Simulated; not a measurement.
# Al(100) / 3 layers Au(100) / Al(100): resistance against film thickness

Aim: what a thin film of another metal adds to the resistance, first Al(100) / 3 layers Au(100) / Al(100).

Method: plane-wave DFT, PBEsol, PAW files; ballistic transport by layer matching (Landauer), zero bias; PAW set soft_1.

Most raw output is cut from this account.

### Step 1. The structure

The cell holds 12 atoms: 9 Al and 3 Au. Its edges and angles: a = 2.862 Å, b = 2.862 Å, c = 24.425 Å, α = 90.0°, β = 90.0°, γ = 90.0°. It derives from Al and Au. Regions: lead, 9 atoms (9 Al); films, 3 atoms (3 Au). The structure is stacked along c, and the current runs across the ab planes.

### Step 2. With 3 layers

The film is laid into the lead at the lead's in-plane lattice, and the cell closes on the lead's own image. The mesh across the current, 26×26, is finer than the density's, because channels open and close sharply across the zone. Energies from -1 to 1 eV in steps of 0.036 eV cover the slope of the Fermi function at 300 K, so the program can form a conductance.

input.yaml

```yaml
crystal:
  lattice:
    - [2.862347037, 0.0, 0.0]
    - [0.0, 2.862347037, 0.0]
    - [0.0, 0.0, 24.4251018061]
  atoms:
    - { symbol: Al, position: [0.0, 0.0, 0.0414324783] }
    - { symbol: Al, position: [0.5, 0.5, 0.1242974348] }
    - { symbol: Al, position: [0.0, 0.0, 0.2071623914] }
    - { symbol: Al, position: [0.5, 0.5, 0.2900273479] }
    - { symbol: Au, position: [0.0, 0.0, 0.3738290581] }
    - { symbol: Au, position: [0.5, 0.5, 0.4585675217] }
    - { symbol: Au, position: [0.0, 0.0, 0.5433059854] }
    - { symbol: Al, position: [0.5, 0.5, 0.6271076955] }
    - { symbol: Al, position: [0.0, 0.0, 0.7099726521] }
    - { symbol: Al, position: [0.5, 0.5, 0.7928376086] }
    - { symbol: Al, position: [0.0, 0.0, 0.8757025652] }
    - { symbol: Al, position: [0.5, 0.5, 0.9585675217] }
kpoints:
  mp_grid: { grid: [13, 13, 1] }
hamiltonian:
  xc: pbesol
  pseudopotentials: { kind: paw, paw: { folder: soft_1 }, xc_functional: pbe }
scf:
  occupations: { method: fermi_dirac, width: 0.1 }
output:
  transmission: { leads: [[0, 1]], kmesh: [26, 26], e_range: [-1.0, 1.0], de: 0.036 }
  write_potential: true
  write_density: true
  volumetric_format: npy
  elf: true
```

Launch:

```sh
$ dft run input.yaml --threads 4 --pin off --max-ram 8192MiB --backend cpu --events-out ev --progress --plain --runs-dir out
```

Elapsed: 1.9 min, on 4 threads of Arm Neoverse V1, shared host; peak memory 0.7 GiB; 7 min of CPU time.

This step gave:

| Property | Result |
| --- | --- |
| free energy | -43748.0467 eV |
| energy at zero smearing | -43747.9673 eV |
| Fermi energy | 11.14 eV |
| cell area | 8.193 Å² |
| step of the lead's potential | 25.1 meV |
| ballistic conductance of the lead | 1.53e15 S/m² |
| estimated errors of the lead's conductance | 0, 5.4, 0.2 % (band edges, k-mesh, distance from neutral) |
| lead conductance per cell | 1.619 G₀ |
| conductance of the junction | 5.37e14 S/m² |
| junction conductance per cell | 0.5680 G₀ |
| estimated errors of the junction's conductance | 0.1, 0, 8.6, 7.8, 0.2 % (energy step, band edges, k-mesh, leads' steps, distance from neutral) |
| area resistance that the stack adds (contact term taken off, spin by spin) | 1.208 fΩ m² |

Per spin. Transmission, zone mean against energy, zero at the Fermi level:

| energy (eV) | transmission, zone mean |
| --- | --- |
| -1.000 | 0.513 |
| -0.892 | 0.537 |
| -0.820 | 0.551 |
| -0.712 | 0.548 |
| -0.640 | 0.522 |
| -0.532 | 0.513 |
| -0.424 | 0.507 |
| -0.352 | 0.516 |
| -0.244 | 0.535 |
| -0.136 | 0.544 |
| -0.064 | 0.559 |
| 0.008 | 0.577 |
| 0.044 | 0.566 |
| 0.116 | 0.553 |
| 0.224 | 0.607 |
| 0.332 | 0.614 |
| 0.404 | 0.614 |
| 0.512 | 0.628 |
| 0.620 | 0.635 |
| 0.692 | 0.651 |
| 0.800 | 0.671 |
| 0.872 | 0.674 |
| 0.980 | 0.707 |

Per spin. The open channels, zone mean, lead by energy, zero at the Fermi level:

| energy (eV) | open channels, zone mean, lead |
| --- | --- |
| -1.000 | 1.54 |
| -0.928 | 1.60 |
| -0.856 | 1.58 |
| -0.784 | 1.55 |
| -0.712 | 1.58 |
| -0.676 | 1.56 |
| -0.604 | 1.55 |
| -0.532 | 1.54 |
| -0.460 | 1.52 |
| -0.388 | 1.53 |
| -0.316 | 1.55 |
| -0.244 | 1.56 |
| -0.172 | 1.61 |
| -0.100 | 1.57 |
| -0.028 | 1.63 |
| 0.008 | 1.63 |
| 0.080 | 1.60 |
| 0.152 | 1.66 |
| 0.224 | 1.67 |
| 0.296 | 1.73 |
| 0.368 | 1.77 |
| 0.440 | 1.79 |
| 0.512 | 1.77 |
| 0.584 | 1.77 |
| 0.656 | 1.77 |
| 0.692 | 1.76 |
| 0.764 | 1.77 |
| 0.836 | 1.80 |
| 0.908 | 1.82 |
| 0.980 | 1.84 |

Transmission over k1 and k2. At 0.0080 eV from the Fermi level.

Values, 12 rows by 16 columns, each cell a mean:
```
0.80 1.02 0.58 0.98 0.91 0.71 0.72 0.60 0.52 0.66 0.70 0.79 0.96 0.83 0.69 1.10
0.87 0.63 0.84 0.45 0.32 0.33 0.22 0.06 0.06 0.11 0.18 0.42 0.38 0.57 0.82 0.64
1.17 0.92 0.45 0.07 0.01 0.17 0.58 0.69 0.69 0.68 0.41 0.10 0.01 0.17 0.65 1.02
1.08 0.66 0.39 0.04 0.41 0.93 0.94 0.86 0.83 0.89 0.97 0.79 0.17 0.21 0.42 0.82
0.46 0.60 0.22 0.25 0.92 0.91 0.67 0.49 0.45 0.55 0.77 0.97 0.79 0.02 0.40 0.78
0.26 0.48 0.07 0.32 0.96 0.78 0.48 0.31 0.27 0.35 0.58 0.89 0.91 0.02 0.19 0.59
0.33 0.53 0.10 0.31 0.97 0.83 0.54 0.36 0.32 0.41 0.64 0.92 0.91 0.02 0.24 0.69
0.67 0.61 0.28 0.12 0.74 0.96 0.82 0.66 0.62 0.71 0.88 0.96 0.49 0.08 0.41 0.77
1.25 0.79 0.45 0.04 0.14 0.65 0.93 0.96 0.94 0.97 0.85 0.45 0.05 0.19 0.56 0.93
1.08 0.80 0.59 0.18 0.08 0.16 0.19 0.24 0.25 0.24 0.10 0.18 0.11 0.29 0.70 0.94
0.90 0.82 0.76 0.73 0.61 0.42 0.45 0.26 0.25 0.31 0.41 0.53 0.68 0.67 0.87 0.75
0.57 0.96 0.77 1.09 1.19 0.93 0.55 0.40 0.32 0.47 0.62 1.13 1.16 1.02 0.76 0.83
```
Columns: k1 (b1) from -0.5 to 0.462; rows upwards: k2 (b2) from -0.5 to 0.462.

Open channels over k1 and k2. At 0.0080 eV from the Fermi level.

Ten even steps from '_' (0.00) to '@' (4.00):
```
__@@@@::++++++++++++++++++++++++++++++++++++++::@@@@
@@@@####::++++++++++++++++++++++++++++++++++::####@@
++::######++++++++::::::::::::::::::++++++++######::
++++::######++::::::::::::::::::::::::::++######::++
++++++++####::::::::::::::::::::::::::::::####++++++
++++++++++::::::::::++++++++++++++::::::::::++++++++
++++++++::::::::++++++++++++++++++++++::::::::++++++
++++++++::::::++::::::::::::::::::::::++::::::++++++
++++++::::::::++::::::::::::::::::::::++::::::::++++
++++++::::::++++::::::::::::::::::::::++++::::::++++
++++++::::::++++::::::::::::::::::::::++++::::::++++
++++++::::::++++::::::::::::::::::::::++++::::::++++
++++++::::::++++::::::::::::::::::::::++++::::::++++
++++++::::::++++::::::::::::::::::::::++++::::::++++
++++++::::::++++::::::::::::::::::::::++++::::::++++
++++++::::::++++::::::::::::::::::::::++++::::::++++
++++++::::::::++::::::::::::::::::::::++::::::::++++
++++++++::::::++::::::::::::::::::::::++::::::++++++
++++++++::::::::++++++++++++++++++++++::::::::++++++
++++++++++::::::::::++++++++++++++::::::::::++++++++
++++++++####::::::::::::::::::::::::::::::####++++++
++++::######++::::::::::::::::::::::::::++######::++
++::######++++++++::::::::::::::::::++++++++######::
@@@@####::++++++++++++++++++++++++++++++++++::####@@
__@@@@::++++++++++++++++++++++++++++++++++++++::@@@@
@@__@@++++++++++++++++++++++++++++++++++++++++++@@__
```
Columns: k1 (b1) from -0.5 to 0.462; rows upwards: k2 (b2) from -0.5 to 0.462.

Valence density in the ca plane at fractional y = 0.000, with atoms of Al and Au within 0.2 Å of it. It is the smooth field of the valence electrons, not physical close to the nuclei.

Ten steps, logarithmic in the rise over the least value, from '0' (0 e/Å³) to '9' (14 e/Å³), each cell a mean:
```
11000110001110001100014799852100126898631000
11111111111111111110112577632111124677421101
11111111111111111111111244321111112343211111
11111111111111111111111122211122111222111111
11111111111111111111111223211111111232211111
11111111111111111111112456531111113565321111
11001110001110011100113688742100125788531000
10000110001100001100014799862100136999731000
```
Columns run along c (16.0 Å, from fractional 0.00 to 0.66 of the cell), rows up along a (2.9 Å). Atoms in or near the plane, at fractional coordinates: Al at (0.04, 0.00), Al at (0.21, 0.00), Au at (0.37, 0.00), Au at (0.54, 0.00).

ELF in the ca plane at fractional y = 0.000, with atoms of Al and Au within 0.2 Å of it. It is the smooth field of the valence electrons, not physical close to the nuclei.

Ten even steps from '0' (0.09) to '9' (0.80), each cell a mean:
```
61001553224620015422223578642100124687532223
75225764445762257643333455431111113555333334
77777766666777777665533233211111112233234556
67777767776677777776543222111111111122234677
77777766666777777776543222211111111222234567
77556765556775567654433344321111112444333445
63003653235640026532223566531100124666432223
50230552124511304421123589642100125797532112
```
Columns run along c (16.0 Å, from fractional 0.00 to 0.66 of the cell), rows up along a (2.9 Å). Atoms in or near the plane, at fractional coordinates: Al at (0.04, 0.00), Al at (0.21, 0.00), Au at (0.37, 0.00), Au at (0.54, 0.00).

Electrostatic potential energy in the ca plane at fractional y = 0.000, with atoms of Al and Au within 0.2 Å of it. With pseudopotentials it is smooth inside the atoms' cores, unlike the true potential.

Values in eV, 5 rows by 16 columns, each cell a mean:
```
  1   1  11  12   1   1  10  13 -17 -31   9  13 -11 -34   6  13
  6   4  11  12   7   4  11  11   5  -1  12  12   7  -3  11  11
 11  10  12  11  11  10  11  11  11  10  12  12  12  10  12  11
  3   0  11  12   3   0  11  12  -2 -13  11  13   1 -16  10  12
  2   4  10  12   2   4  10  13 -20 -34   8  13 -15 -36   4  13
```
Columns run along c (16.0 Å, from fractional 0.00 to 0.66 of the cell; values clipped at the 3rd and 97th percentile), rows up along a (2.9 Å). Atoms in or near the plane, at fractional coordinates: Al at (0.04, 0.00), Al at (0.21, 0.00), Au at (0.37, 0.00), Au at (0.54, 0.00).

The lead's potential steps by 25 meV from period to period, which the log calls too much for a lead. The program estimates the junction's conductance to 8.6 % from the k-mesh, 0.2 % from the leads' distance from neutral and 7.8 % from their steps.

By hand: 1/G − 1/G_lead = 1/0.5372 − 1/1.531 = 1.21 fΩ m² with G in 10¹⁵ S/m².

### Step 3. With 5 layers, film layers 5

The stack now holds 5 film layers; the k-mesh follows the cell, and the energies span -0.27 to 0.27 eV.

System of this step: Al(100) / 5 layers Au(100) / Al(100). The cell holds 14 atoms: 9 Al and 5 Au. Its edges and angles: a = 2.862 Å, b = 2.862 Å, c = 28.565 Å, α = 90.0°, β = 90.0°, γ = 90.0°. It derives from Al and Au. Regions: lead, 9 atoms (9 Al); films, 5 atoms (5 Au). The structure is stacked along c, and the current runs across the ab planes.

input.yaml

```yaml
crystal:
  lattice:
    - [2.862347037, 0.0, 0.0]
    - [0.0, 2.862347037, 0.0]
    - [0.0, 0.0, 28.5645930102]
  atoms:
    - { symbol: Al, position: [0.0, 0.0, 0.0354282135] }
    - { symbol: Al, position: [0.5, 0.5, 0.1062846405] }
    - { symbol: Al, position: [0.0, 0.0, 0.1771410676] }
    - { symbol: Al, position: [0.5, 0.5, 0.2479974946] }
    - { symbol: Au, position: [0.0, 0.0, 0.3196549238] }
    - { symbol: Au, position: [0.5, 0.5, 0.3921133551] }
    - { symbol: Au, position: [0.0, 0.0, 0.4645717865] }
    - { symbol: Au, position: [0.5, 0.5, 0.5370302179] }
    - { symbol: Au, position: [0.0, 0.0, 0.6094886492] }
    - { symbol: Al, position: [0.5, 0.5, 0.6811460784] }
    - { symbol: Al, position: [0.0, 0.0, 0.7520025054] }
    - { symbol: Al, position: [0.5, 0.5, 0.8228589324] }
    - { symbol: Al, position: [0.0, 0.0, 0.8937153595] }
    - { symbol: Al, position: [0.5, 0.5, 0.9645717865] }
kpoints:
  mp_grid: { grid: [13, 13, 1] }
hamiltonian:
  xc: pbesol
  pseudopotentials: { kind: paw, paw: { folder: soft_1 }, xc_functional: pbe }
scf:
  occupations: { method: fermi_dirac, width: 0.1 }
output:
  transmission:
    leads: [[0, 1]]
    kmesh: [26, 26]
    e_range: [-0.27, 0.27]
    de: 0.036
  write_potential: true
  write_density: true
  volumetric_format: npy
```

It took 60 s on 4 threads; peak memory 0.91 GiB.

This step gave:

- free energy: -69765.7495 eV
- energy at zero smearing: -69765.6619 eV
- Fermi energy: 12.50 eV
- step of the lead's potential: 26.3 meV
- conductance of the junction: 4.59e14 S/m²
- junction conductance per cell: 0.4851 G₀
- estimated errors of the junction's conductance: 0.3, 0, 9, 13.4, 0.2 % (energy step, band edges, k-mesh, leads' steps, distance from neutral)
- area resistance that the stack adds (contact term taken off, spin by spin): 1.527 fΩ m²

Per spin. Transmission, zone mean against energy, zero at the Fermi level:

| energy (eV) | transmission, zone mean |
| --- | --- |
| -0.270 | 0.437 |
| -0.234 | 0.440 |
| -0.198 | 0.458 |
| -0.162 | 0.462 |
| -0.126 | 0.463 |
| -0.090 | 0.464 |
| -0.054 | 0.489 |
| -0.018 | 0.488 |
| 0.018 | 0.485 |
| 0.054 | 0.495 |
| 0.090 | 0.473 |
| 0.126 | 0.480 |
| 0.162 | 0.497 |
| 0.198 | 0.501 |
| 0.234 | 0.512 |
| 0.270 | 0.538 |

The conductance of the junction is 4.6e14 S/m², 15 % under the 5.4e14 S/m² of the last finished run, no more than the error estimates, leads' steps apart, of 8.6 and 9 % together.

### Step 4. With 6 layers, film layers 6

The stack now holds 6 film layers; the k-mesh follows the cell, and the energies span -0.27 to 0.27 eV.

System of this step: Al(100) / 6 layers Au(100) / Al(100). The cell holds 14 atoms: 8 Al and 6 Au. Its edges and angles: a = 2.862 Å, b = 2.862 Å, c = 28.610 Å, α = 90.0°, β = 90.0°, γ = 90.0°. It derives from Al and Au. Regions: lead, 8 atoms (8 Al); films, 6 atoms (6 Au). The structure is stacked along c, and the current runs across the ab planes.

input.yaml, the sections that differ from step 3:

```yaml
crystal:
  lattice:
    - [2.862347037, 0.0, 0.0]
    - [0.0, 2.862347037, 0.0]
    - [0.0, 0.0, 28.6103536123]
  atoms:
    - { symbol: Al, position: [0.0, 0.0, 0.0353715481] }
    - { symbol: Al, position: [0.5, 0.5, 0.1061146444] }
    - { symbol: Al, position: [0.0, 0.0, 0.1768577407] }
    - { symbol: Al, position: [0.5, 0.5, 0.247600837] }
    - { symbol: Au, position: [0.0, 0.0, 0.3191436542] }
    - { symbol: Au, position: [0.5, 0.5, 0.3914861925] }
    - { symbol: Au, position: [0.0, 0.0, 0.4638287308] }
    - { symbol: Au, position: [0.5, 0.5, 0.5361712692] }
    - { symbol: Au, position: [0.0, 0.0, 0.6085138075] }
    - { symbol: Au, position: [0.5, 0.5, 0.6808563458] }
    - { symbol: Al, position: [0.0, 0.0, 0.752399163] }
    - { symbol: Al, position: [0.5, 0.5, 0.8231422593] }
    - { symbol: Al, position: [0.0, 0.0, 0.8938853556] }
    - { symbol: Al, position: [0.5, 0.5, 0.9646284519] }
# kpoints, hamiltonian, scf, output: as in step 3
```

The job ended after 63 s (4 threads; peak memory 0.94 GiB).

This step gave:

```
free energy                                                                : -82250.0487 eV
energy at zero smearing                                                    : -82249.9642 eV
Fermi energy                                                               : 13.44 eV
step of the lead's potential                                               : 36.1 meV
estimated errors of the lead's conductance                                 : 0, 5.5, 0 % (band edges, k-mesh, distance from neutral)
lead conductance per cell                                                  : 1.620 G₀
conductance of the junction                                                : 4.87e14 S/m²
junction conductance per cell                                              : 0.5153 G₀
estimated errors of the junction's conductance                             : 0.1, 0, 10.2, 17.8, 0 % (energy step, band edges, k-mesh, leads' steps, distance from neutral)
area resistance that the stack adds (contact term taken off, spin by spin) : 1.399 fΩ m²
```

Per spin. The transmission, zone mean by energy, zero at the Fermi level:

| energy (eV) | transmission, zone mean |
| --- | --- |
| -0.270 | 0.465 |
| -0.234 | 0.495 |
| -0.198 | 0.500 |
| -0.162 | 0.487 |
| -0.126 | 0.493 |
| -0.090 | 0.514 |
| -0.054 | 0.510 |
| -0.018 | 0.514 |
| 0.018 | 0.515 |
| 0.054 | 0.515 |
| 0.090 | 0.516 |
| 0.126 | 0.536 |
| 0.162 | 0.542 |
| 0.198 | 0.546 |
| 0.234 | 0.575 |
| 0.270 | 0.563 |

The conductance of the junction is 4.9e14 S/m², 6.2 % over the 4.6e14 S/m² of the last finished run, within the error estimates, leads' steps apart, of 9 and 10 %. The estimate from the leads' steps, 18 %, is larger still.

### Step 5. With 8 layers, film layers 8

The stack now holds 8 film layers; the k-mesh follows the cell, and the energies span -0.27 to 0.27 eV.

System of this step: Al(100) / 8 layers Au(100) / Al(100). The cell holds 16 atoms: 8 Al and 8 Au. Cell: a = 2.862 Å, b = 2.862 Å, c = 32.750 Å, α = 90.0°, β = 90.0°, γ = 90.0°. It derives from Al and Au. Regions: lead, 8 atoms (8 Al); films, 8 atoms (8 Au). The structure is stacked along c, and the current runs across the ab planes.

input.yaml, the sections that differ from step 4:

```yaml
crystal:
  lattice:
    - [2.862347037, 0.0, 0.0]
    - [0.0, 2.862347037, 0.0]
    - [0.0, 0.0, 32.7498448164]
  atoms:
    - { symbol: Al, position: [0.0, 0.0, 0.0309006808] }
    - { symbol: Al, position: [0.5, 0.5, 0.0927020423] }
    - { symbol: Al, position: [0.0, 0.0, 0.1545034039] }
    - { symbol: Al, position: [0.5, 0.5, 0.2163047654] }
    - { symbol: Au, position: [0.0, 0.0, 0.2788047654] }
    - { symbol: Au, position: [0.5, 0.5, 0.3420034039] }
    - { symbol: Au, position: [0.0, 0.0, 0.4052020423] }
    - { symbol: Au, position: [0.5, 0.5, 0.4684006808] }
    - { symbol: Au, position: [0.0, 0.0, 0.5315993192] }
    - { symbol: Au, position: [0.5, 0.5, 0.5947979577] }
    - { symbol: Au, position: [0.0, 0.0, 0.6579965961] }
    - { symbol: Au, position: [0.5, 0.5, 0.7211952346] }
    - { symbol: Al, position: [0.0, 0.0, 0.7836952346] }
    - { symbol: Al, position: [0.5, 0.5, 0.8454965961] }
    - { symbol: Al, position: [0.0, 0.0, 0.9072979577] }
    - { symbol: Al, position: [0.5, 0.5, 0.9690993192] }
# kpoints, hamiltonian, scf, output: as in step 4
```

Elapsed: 79 s, on 4 threads; peak memory 1.2 GiB.

This step gave:

- free energy: -108267.7464 eV
- energy at zero smearing: -108267.6551 eV
- Fermi energy: 14.32 eV
- step of the lead's potential: 34.9 meV
- estimated errors of the lead's conductance: 0, 5.4, 0.1 % (band edges, k-mesh, distance from neutral)
- lead conductance per cell: 1.619 G₀
- conductance of the junction: 4.45e14 S/m²
- junction conductance per cell: 0.4709 G₀
- estimated errors of the junction's conductance: 0, 0, 10.9, 100.7, 0.1 % (energy step, band edges, k-mesh, leads' steps, distance from neutral)
- area resistance that the stack adds (contact term taken off, spin by spin): 1.592 fΩ m²

Per spin. The transmission, zone mean by energy, zero at the Fermi level:

| energy (eV) | transmission, zone mean |
| --- | --- |
| -0.270 | 0.430 |
| -0.234 | 0.450 |
| -0.198 | 0.462 |
| -0.162 | 0.453 |
| -0.126 | 0.435 |
| -0.090 | 0.445 |
| -0.054 | 0.458 |
| -0.018 | 0.471 |
| 0.018 | 0.476 |
| 0.054 | 0.469 |
| 0.090 | 0.463 |
| 0.126 | 0.490 |
| 0.162 | 0.480 |
| 0.198 | 0.492 |
| 0.234 | 0.507 |
| 0.270 | 0.519 |

The conductance of the junction is 4.5e14 S/m², 8.6 % under the 4.9e14 S/m² of the last finished run, within the error estimates, leads' steps apart, of 10 and 11 %. The estimate from the leads' steps, 101 %, is larger still.

[end of part 1 of 2]

[Logs are printed without paths, hosts, clocks, repeated set-up lines and the standing remarks that a program may print on its own settings, such as how far it seeks lower states.]

[Hosts, paths, dates, database ids (printed as entryN), source tags and the programs' standing remarks are cut or masked in the printed files.]
